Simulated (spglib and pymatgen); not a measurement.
**Zn2SeS: a form to analyse**

A powder of Zn2SeS is tetragonal.

Simulated powder pattern, Fe Kα, λ = 1.93735 Å (kinematic, ideal powder, no thermal factors, no anomalous dispersion; the 18 strongest lines at most, above 1 %, up to 2θ = 90°):

```
2θ (°)  I/Imax (%)
------  ----------
20.21          3.1
28.69          5.1
35.35          100
46.14          5.0
50.87          3.0
59.42           22
59.45           44
67.29          1.1
71.07           27
71.14           13
81.96          1.7
88.99          7.7
89.12          3.6
```

**Question.** Index the lines and give the lattice centring and cell parameters.

**Answer.** Centring P, a = b = 3.9093 Å, c = 5.5221 Å, α = β = γ = 90.00°. Lines: 20.21° (001), 28.69° (100), 35.35° (101), 46.14° (111), 50.87° (102), 59.42° (200), 59.45° (112), 67.29° (210), 71.07° (211), 71.14° (103), 81.96° (212), 88.99° (220), 89.12° (004). The structure behind the pattern has space group P-4m2 (No. 115); the lines alone need not fix it.

The structure is the DFT-relaxed one (GGA, GGA+U or r2SCAN) of Materials Project entry mp-1215430. Worked out with spglib and pymatgen to 0.01 Å.
